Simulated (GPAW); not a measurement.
**Fe2 V2 Fe2 001: which magnetic order is lowest**

Aim: find out whether Fe2 V2 Fe2 001 carries moments, and which collinear order costs least.

Main program and level: GPAW 26.7.0; PBE; plane waves with GPAW's PAW setups, scalar-relativistic.

### 1. Starting point

The cell holds 6 atoms: 4 Fe and 2 V. Its edges and angles: a = 3.024 Å, b = 3.024 Å, c = 18.896 Å, α = 90.0°, β = 90.0°, γ = 90.0°. ideal sites on the substrate's mesh, layer spacings from atomic volumes, unrelaxed, 12 A of vacuum. Vacuum lies along c.

### 2. Order 1, typed as ferro ++++

Parallel moments need no larger cell; this start tests for a ferromagnetic state only.

The input, order1.py:

```python
import json
import numpy as np
from ase import Atoms
from ase.parallel import paropen, parprint
from gpaw import GPAW

atoms = Atoms(['Fe', 'Fe', 'V', 'V', 'Fe', 'Fe'],
    cell=[[3.024, 0.0, 0.0],
         [0.0, 3.024, 0.0],
         [0.0, 0.0, 18.8959]],
    scaled_positions=[[0.0, 0.0, 0.317529],
         [0.5, 0.5, 0.385818],
         [0.0, 0.0, 0.459981],
         [0.5, 0.5, 0.540019],
         [0.0, 0.0, 0.614182],
         [0.5, 0.5, 0.682471]],
    pbc=True,
    magmoms=[2.6, 2.6, 0.0, 0.0, 2.6, 2.6])
atoms.calc = GPAW(mode={'name': 'pw', 'ecut': 450},
    xc='PBE',
    kpts={'size': (20, 20, 1), 'gamma': True},
    occupations={'name': 'fermi-dirac', 'width': 0.05},
    convergence={'density': 1e-05, 'energy': 1e-05},
    maxiter=250,
    mixer={'name': 'pulay', 'beta': 0.03, 'nmaxold': 8, 'weight': 100},
    symmetry={'tolerance': 1e-4},
    txt='order1.txt')
e = atoms.get_potential_energy(force_consistent=True)
res = {'free_energy': e, 'energy_sigma0': atoms.get_potential_energy(), 'fermi_energy': atoms.calc.get_fermi_level()}
res['moments'] = atoms.get_magnetic_moments().tolist()
res['total'] = atoms.get_magnetic_moment()
parprint('site moments (muB):', np.round(res['moments'], 3))
parprint(f"total moment: {res['total']:.3f} muB")
parprint(f'free energy: {e:.6f} eV')
atoms.calc.write('order1.gpw')
with paropen('results.json', 'w') as f:
    json.dump(res, f)
```

Run with:

```sh
$ OMP_NUM_THREADS=1 mpirun -n 4 gpaw python order1.py > order1.log
```

Numbers of over 12 decimals in the logs are rounded to 6 here.

The program printed:

```text
site moments (muB): [ 2.935  1.985 -0.431 -0.431  1.985  2.935]
total moment: 9.057 muB
free energy: -50.494452 eV

--- order1.txt ---
Input parameters:
  mode=PW(ecut=450),
  convergence={'density': 1e-05, 'energy': 1e-05},
  kpts=MonkhorstPack(size=(20, 20, 1), gamma=True),
  maxiter=250,
  mixer=Pulay(name='pulay', nmaxold=8, beta=0.03, weight=100, sigma=0.015, g_ss=None),
  occupations=Occupations(name='fermi-dirac', width=0.05),
  symmetry=Symmetry(tolerance=0.0001),
  xc=XC(name='PBE')

Diagonalizing LCAO Hamiltonian
Converting LCAO to pw mode
   .------.
  /|      |
 * |      |
 | |      |
 | |      |
 | |      |
 | |      |
 | |      |
 | | Fe   |
 | |      |
 | |      |
 Fe|      |
 | | V    |
 | |      |
 V |      |
 | | Fe   |
 | |      |
 | |      |
 Fe|      |
 | |      |
 | |      |
 | |      |
 | |      |
 | .------.
 |/      /
 *------*

Atoms  # Å, Bohr magnetons
|   | symbol |        x |        y |         z |    initial magnetic moments |
|---|--------|----------|----------|-----------|-----------------------------|
| 0 |     Fe | 0.000000 | 0.000000 |  5.999996 | ( 0.0000,  0.0000,  2.6000) |
| 1 |     Fe | 1.512000 | 1.512000 |  7.290378 | ( 0.0000,  0.0000,  2.6000) |
| 2 |      V | 0.000000 | 0.000000 |  8.691755 | ( 0.0000,  0.0000,  0.0000) |
| 3 |      V | 1.512000 | 1.512000 | 10.204145 | ( 0.0000,  0.0000,  0.0000) |
| 4 |     Fe | 0.000000 | 0.000000 | 11.605522 | ( 0.0000,  0.0000,  2.6000) |
| 5 |     Fe | 1.512000 | 1.512000 | 12.895904 | ( 0.0000,  0.0000,  2.6000) |

Unit cell  # Å
| periodic |        x |        y |         z |   lengths |    angles |
|----------|----------|----------|-----------|-----------|-----------|
|      yes | 3.024000 | 0.000000 |  0.000000 |  3.024000 | 90.000000 |
|      yes | 0.000000 | 3.024000 |  0.000000 |  3.024000 | 90.000000 |
|      yes | 0.000000 | 0.000000 | 18.895900 | 18.895900 | 90.000000 |

Number of symmetries: 8

BZ-sampling:
  Number of BZ points: 400
  Number of IBZ points: 66

  Monkhorst-Pack size: [20, 20, 1]
  Monkhorst-Pack shift: [0.025, 0.025, 0.0]

K-points  # in reciprocal-cell coordinates
|     |                                coordinates |     weight |
|-----|--------------------------------------------|------------|
|   0 | ( -0.00000000,  -0.00000000,   0.00000000) | 0.00250000 |
|   1 | (  0.05000000,  -0.00000000,   0.00000000) | 0.01000000 |
|   2 | (  0.05000000,   0.05000000,   0.00000000) | 0.01000000 |
|   3 | (  0.10000000,  -0.00000000,   0.00000000) | 0.01000000 |
|   4 | (  0.10000000,   0.05000000,   0.00000000) | 0.02000000 |
|   5 | (  0.10000000,   0.10000000,   0.00000000) | 0.01000000 |
|   6 | (  0.15000000,  -0.00000000,   0.00000000) | 0.01000000 |
|   7 | (  0.15000000,   0.05000000,   0.00000000) | 0.02000000 |
|   8 | (  0.15000000,   0.10000000,   0.00000000) | 0.02000000 |
|   9 | (  0.15000000,   0.15000000,   0.00000000) | 0.01000000 |
| ... |                                            |            |
|  65 | (  0.50000000,   0.50000000,   0.00000000) | 0.00250000 |

Plane wave coefficients: 3793
Cutoff: 450.000000 eV

Spin-components: 2 (collinear spins)
Bands:           46
Projectors:      36
Spin-degeneracy: 1
Datatype:        complex128

Parallelization:
  kpt:    4
  domain: 1
  band:   1

Density:
  Valence electrons: 58.0
  Components: 2
  Grid points: [15 15 96]
  Charge: 0.0  # |e|

Potential:
  Grid points: [15 15 96]

species:
  Fe:
    name:    Iron
    Z:       26.0
    valence: 8
    core:    18
    charge:  0.0  # [|e|]
    compensation charges:
      type: gauss
      rc: 0.33  # [Å]
      lmax: 2
    cutoffs:
      filter: 2.06  # [Å]
      core: 2.67  # [Å]
    projectors
    | kind |    occ | energy [eV] | rcut [Å] |
    |------|--------|-------------|----------|
    |   4s |  2.000 |      -5.291 |    1.164 |
    |   4p |  0.000 |      -1.326 |    1.058 |
    |   3d |  6.000 |      -7.505 |    1.058 |
    |    s |        |      21.920 |    1.164 |
    |    p |        |      25.885 |    1.058 |
    |    d |        |      19.706 |    1.058 |

    Using partial waves for Fe as LCAO basis

  V:
    name:    Vanadium
    Z:       23.0
    valence: 13
    core:    10
    charge:  0.0  # [|e|]
    compensation charges:
      type: gauss
      rc: 0.37  # [Å]
      lmax: 2
    cutoffs:
      filter: 2.14  # [Å]
      core: 0.96  # [Å]
    projectors
    | kind |    occ | energy [eV] | rcut [Å] |
    |------|--------|-------------|----------|
    |   3s |  2.000 |     -70.222 |    1.254 |
    |   4s |  2.000 |      -4.702 |    1.254 |
    |   3p |  6.000 |     -44.043 |    1.281 |
    |   4p |  0.000 |      -1.444 |    1.281 |
    |   3d |  3.000 |      -5.164 |    1.169 |
    |    d |        |      22.047 |    1.169 |

    Using partial waves for V as LCAO basis

Reference energy: -190118.809524  # eV

eigensolver:
  PPCG
  Converge bands: occupied
  niter=2

density mixing:
  Pulay-Mixer
  Linear mixing parameters: 0.03
  Old densities: 8
  Fourier metric: weight=100, sigma=0.015

occupation numbers:
  Fermi-Dirac:
    width: 0.0500  # eV

poisson solver:
  ecut: 3600.000000  # eV

xc functional:
  name: PBE with 2 nearest neighbor stencil

convergence criteria:
- Maximum integral of absolute [dens]ity change: 1e-05 electrons / valence electron
- Maximum [total energy] change in last 3 cyles: 1e-05 eV / valence electron
- Maximum integral of absolute [eigenst]ate change: 4e-08 eV^2 / valence electron
maximum number of iterations: 250

SCF iterations
|iter     |      energy | eigst |  dens |  magmom |
|---------|-------------|-------|-------|---------|
|iter:   1|       0s |  -53.647667 | +0.54 |       | +10.4230|
|iter:   2|      10s |  -52.073464 | -1.03 | -0.79 | +10.4153|
|iter:   3|      19s |  -51.680231 | -1.83 | -0.93 | +10.3840|
|iter:   4|      28s |  -50.577786 | -1.36 | -0.96 | +10.2566|
|iter:   5|      37s |  -50.102824 | -1.16 | -1.06 | +10.0750|
|iter:   6|      46s |  -50.084500 | -2.05 | -1.19 | +10.0473|
|iter:   7|      55s |  -50.093895 | -2.76 | -1.23 | +10.0934|
|iter:   8|      64s |  -50.168167 | -1.97 | -1.16 |  +9.8772|
|iter:   9|      73s |  -50.168961 | -3.51 | -1.34 |  +9.8742|
|iter:  10|      82s |  -50.189399 | -3.39 | -1.34 |  +9.8325|
[... 31 iterations left out ...]
|iter:  42|     326s |  -50.466202c| -8.31c| -4.52 |  +9.0574|
|iter:  43|     330s |  -50.466202c| -8.58c| -4.55 |  +9.0574|
|iter:  44|     334s |  -50.466202c| -8.30c| -4.56 |  +9.0574|
|iter:  45|     338s |  -50.466202c| -8.46c| -4.59 |  +9.0573|
|iter:  46|     341s |  -50.466202c| -8.05c| -4.64 |  +9.0571|
|iter:  47|     345s |  -50.466201c| -7.77c| -4.76 |  +9.0570|
|iter:  48|     349s |  -50.466201c| -7.88c| -4.92 |  +9.0569|
|iter:  49|     353s |  -50.466201c| -8.58c| -4.94 |  +9.0570|
|iter:  50|     357s |  -50.466201c| -8.55c| -4.94 |  +9.0568|
|iter:  51|     361s |  -50.466201c| -8.57c| -5.01c|  +9.0568|

Converged in 51 steps
Energy contributions relative to reference atoms: (reference = -190118.809524)

Energy contributions:
  Kinetic:          16.938718
  Coulomb:         -16.404786
  Zero:              0.788750
  External:          0.000000
  Xc:              -51.760632
  Entropy:          -0.056502
  Spinorbit:         0.000000
  ----------------------------
  Free energy:     -50.494452
  Extrapolated:    -50.466201

dipole moment: (-22.101923, -22.101923, -0.000368)  # |e|*Ang

Total magnetic moment: (0.000000, 0.000000, 9.056761)

Local magnetic moments
|        x |        y |         z |
|----------|----------|-----------|
| 0.000000 | 0.000000 |  2.935364 |  # Fe   0
| 0.000000 | 0.000000 |  1.984689 |  # Fe   1
| 0.000000 | 0.000000 | -0.431299 |  # V    2
| 0.000000 | 0.000000 | -0.431280 |  # V    3
| 0.000000 | 0.000000 |  1.984677 |  # Fe   4
| 0.000000 | 0.000000 |  2.935361 |  # Fe   5

Fermi level: 2.240
Eigenvalues  # (at kpt = [-0.000, -0.000, 0.000])
| band index |      eig [eV] | occ [0-1] |      eig [eV] | occ [0-1] |
|------------|---------------|-----------|---------------|-----------|
|          0 |       -61.740 |     1.000 |       -62.152 |     1.000 |
|        ... |               |           |               |           |
|         22 |        -0.168 |     1.000 |         1.958 |     0.996 |
|         23 |         0.005 |     1.000 |         2.083 |     0.958 |
|         24 |         0.273 |     1.000 |         2.083 |     0.958 |
|         25 |         0.292 |     1.000 |         2.197 |     0.704 |
|         26 |         0.716 |     1.000 |         2.434 |     0.020 |
|         27 |         0.716 |     1.000 |         2.444 |     0.017 |
|         28 |         0.800 |     1.000 |         2.574 |     0.001 |
|         29 |         0.800 |     1.000 |         2.574 |     0.001 |
|         30 |         1.229 |     1.000 |         2.894 |     0.000 |
|         31 |         1.268 |     1.000 |         3.221 |     0.000 |
|         32 |         1.333 |     1.000 |         3.296 |     0.000 |
|         33 |         2.730 |     0.000 |         3.296 |     0.000 |
|         34 |         2.730 |     0.000 |         3.495 |     0.000 |
|         35 |         2.812 |     0.000 |         3.818 |     0.000 |
|         36 |         2.967 |     0.000 |         3.828 |     0.000 |
|        ... |               |           |               |           |
|         45 |         8.206 |     0.000 |         8.528 |     0.000 |

No gap
No difference between direct/indirect transitions
```

Elapsed: 6.3 min, on 4 MPI ranks of Arm Neoverse V1, shared host; peak memory 1.2 GiB; 25 min of CPU time.

Spin moment in the augmentation sphere by atom:

| atom | spin moment in the augmentation sphere (μB) |
| --- | --- |
| Fe1 | 2.94 |
| Fe2 | 1.98 |
| V3 | -0.43 |
| V4 | -0.43 |
| Fe5 | 1.98 |
| Fe6 | 2.94 |

Numbers from this step:

| Quantity | Value |
| --- | --- |
| magnetization | 9.057 μB |
| final state | ferrimagnetic |

After 51 cycles the largest moment stands at 2.94 μB.

[end of part 1 of 2]

[Logs and program files are shortened in this print: banners, set-up blocks, solver, clock and traceback lines can be left out without a mark of their own.]

[Logs are printed without paths, hosts, clocks, repeated set-up lines and the standing remarks that a program may print on its own settings, such as how far it seeks lower states.]

[Hosts, paths, dates, database ids (printed as entryN), source tags and the programs' standing remarks are cut or masked in the printed files.]

[Where a cell is said to come from a database of computed structures, the database is the Materials Project.]
